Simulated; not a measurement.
Gas-phase reaction in SMILES: CC(C)O [propan-2-ol] + 3 [H][H] (H2) -> 3 C (CH4) + O (H2O)

Quantity: energy of full hydrogenation (electronic), in kcal/mol. Set-up: 6-311+G** with 5d; non-relativistic; 6-31G* and kin with 6d, 5d where marked; no dispersion term unless named; LANL2DZ all-electron up to Ne; frozen cores in correlated levels; spin-orbit terms left out. Basis-set limits of correlation are two-point, X^-3; Hartree-Fock from the larger set. [CCSD(T)-MP2]/basis is that difference in the basis named. First-principles rows: single points at B3LYP-D3(BJ) geometries.

Coupled cluster is a level with limits of its own, used here on species with T1 under 0.025 (0.045 for open shells) and stable references: RI-MP2/CBS(cc-pVTZ,cc-pVQZ)+[CCSD(T)-MP2]/cc-pVTZ.

Value to compare with, RI-MP2/CBS(cc-pVTZ,cc-pVQZ)+[CCSD(T)-MP2]/cc-pVTZ: -55.8 kcal/mol.

```json
[
 {"level": "B3LYP/STO-3G", "program": "unnamed code", "energy of full hydrogenation (electronic) (kcal/mol)": "-38.7", "difference": "17.1"},
 {"level": "B3LYP/3-21G", "program": "unnamed code", "energy of full hydrogenation (electronic) (kcal/mol)": "-48.4", "difference": "7.4"},
 {"level": "B3LYP/LANL2DZ", "program": "unnamed code", "energy of full hydrogenation (electronic) (kcal/mol)": "-62.8", "difference": "-7.0"},
 {"level": "B3LYP/6-31G", "program": "unnamed code", "energy of full hydrogenation (electronic) (kcal/mol)": "-57.1", "difference": "-1.3"},
 {"level": "B3LYP/6-31G*", "program": "unnamed code", "energy of full hydrogenation (electronic) (kcal/mol)": "-52.9", "difference": "2.9"},
 {"level": "B3LYP/6-31+G*", "program": "unnamed code", "energy of full hydrogenation (electronic) (kcal/mol)": "-58.0", "difference": "-2.2"},
 {"level": "B3LYP/6-31G**", "program": "unnamed code", "energy of full hydrogenation (electronic) (kcal/mol)": "-55.0", "difference": "0.8"},
 {"level": "B3LYP/def2-SVP", "program": "unnamed code", "energy of full hydrogenation (electronic) (kcal/mol)": "-53.9", "difference": "1.9"},
 {"level": "B3LYP/cc-pVDZ", "program": "unnamed code", "energy of full hydrogenation (electronic) (kcal/mol)": "-53.5", "difference": "2.3"},
 {"level": "B3LYP/6-311+G**", "program": "unnamed code", "energy of full hydrogenation (electronic) (kcal/mol)": "-60.9", "difference": "-5.1"},
 {"level": "B3LYP/def2-TZVPD", "program": "unnamed code", "energy of full hydrogenation (electronic) (kcal/mol)": "-60.2", "difference": "-4.4"}
]
```

Among the 10 habitual levels, B3LYP/STO-3G lies farthest from RI-MP2/CBS(cc-pVTZ,cc-pVQZ)+[CCSD(T)-MP2]/cc-pVTZ (17.1 kcal/mol); 6 of 10 lie above it, and their mean absolute difference is 4.8 kcal/mol, the median 2.6. One case shows no general order.

The sets are all those run for this method; runs whose electronic state is in doubt are left out.
